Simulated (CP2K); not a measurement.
Worked example: self-consistent single point of BaTe (Fm-3m, 2 atoms in the cell) in CP2K.

Method: PBE, GPW, DZVP-MOLOPT-SR-GTH basis, GTH-PBE potentials (GTH_POTENTIALS) run with CP2K 2026.2.

```yaml
crystal:
  lattice:
    - [4.94975, 0.00000, 0.00000]
    - [2.47487, 4.28661, 0.00000]
    - [2.47487, 1.42887, 4.04145]
  atoms:
    - { symbol: Ba, position: [0.00000, 0.00000, 0.00000] }
    - { symbol: Te, position: [0.50000, 0.50000, 0.50000] }
```

Reference input (self-consistent single point, DFT PBE, GPW, DZVP-MOLOPT-SR-GTH basis, GTH-PBE potentials (GTH_POTENTIALS)): CUTOFF = 500 Ry; REL_CUTOFF = 40 Ry; SMEAR/METHOD = FERMI_DIRAC; ELECTRONIC_TEMPERATURE = 116.05 K; KPOINTS/SCHEME = MACDONALD 8 8 8 0.0625 0.0625 0.0625; XC_FUNCTIONAL = PBE; Ba/BASIS_SET = DZVP-MOLOPT-SR-GTH; Ba/POTENTIAL = GTH-PBE-q10; Te/BASIS_SET = DZVP-MOLOPT-SR-GTH; Te/POTENTIAL = GTH-PBE-q6; METHOD = GPW; EPS_DEFAULT = 1e-10. This run's input differs from it in these lines:

```diff
@@ -40,3 +40,3 @@
     &KPOINTS
-      SCHEME MACDONALD 8 8 8 0.0625 0.0625 0.0625
+      SCHEME MACDONALD 4 4 4 0.125 0.125 0.125
     &END KPOINTS
```

Output, abridged:

```
 SCF WAVEFUNCTION OPTIMIZATION

  Step     Update method      Time    Convergence         Total energy    Change
     1 NoMix/Diag. 0.30E+00      -     1.87823538       -33.8955325815 -3.39E+01
     2 Broy./Diag. 0.30E+00      -     0.01648713       -33.5516351486  3.44E-01
     3 Broy./Diag. 0.30E+00      -     0.09386979       -33.5965598704 -4.49E-02
     4 Broy./Diag. 0.30E+00      -     0.00673517       -33.7210329465 -1.24E-01
     5 Broy./Diag. 0.30E+00      -     0.00570799       -33.7628253435 -4.18E-02
     6 Broy./Diag. 0.30E+00      -     0.00097247       -33.7674237035 -4.60E-03
   [... 3 lines left out ...]
    10 Broy./Diag. 0.30E+00      -     0.00022232       -33.7681285177 -1.69E-03
    11 Broy./Diag. 0.30E+00      -     0.00000697       -33.7684908898 -3.62E-04
    12 Broy./Diag. 0.30E+00      -     0.00000641       -33.7686068675 -1.16E-04
    13 Broy./Diag. 0.30E+00      -     0.00000037       -33.7686277054 -2.08E-05
  *** SCF run converged in    13 steps ***

  Overlap energy of the core charge distribution:               0.00000000000000
  Self energy of the core charge distribution:                -69.90136321765598
  Core Hamiltonian energy:                                     13.88979701886860
  Hartree energy:                                              27.83384754421439
  Exchange-correlation energy:                                 -5.59090905084173
  Electronic entropic energy:                                  -0.00000000000000
  Fermi energy:                                                 0.17278913989348

  Total energy:                                               -33.76862770541472
  Total energy (extrapolated to T->0):                        -33.76862770541472

                     Mulliken Population Analysis

   [... lines left out ...]

 STRESS| Analytical stress tensor [bar]
 STRESS|                        x                   y                   z
 STRESS|      x        1.77270862450E+04   1.63507347785E+00   1.15617301362E+00
 STRESS|      y        1.63507347785E+00   1.77251562691E+04   6.51809395338E-01
 STRESS|      z        1.15617301362E+00   6.51809395338E-01   1.77246687160E+04
 STRESS| 1/3 Trace                                             1.77256370767E+04
```

The run converged in 13 iterations. Against the reference run the free energy goes up by 4.8 meV/atom, the pressure moves little (1.72 to 1.77 GPa) and the gap on the mesh moves little (2.104 to 2.095 eV).

The starting cell has typed, rounded lattice constants, without a prior relaxation at this level. Spin-orbit coupling is off. Values carry the incompleteness of an atom-centred basis.
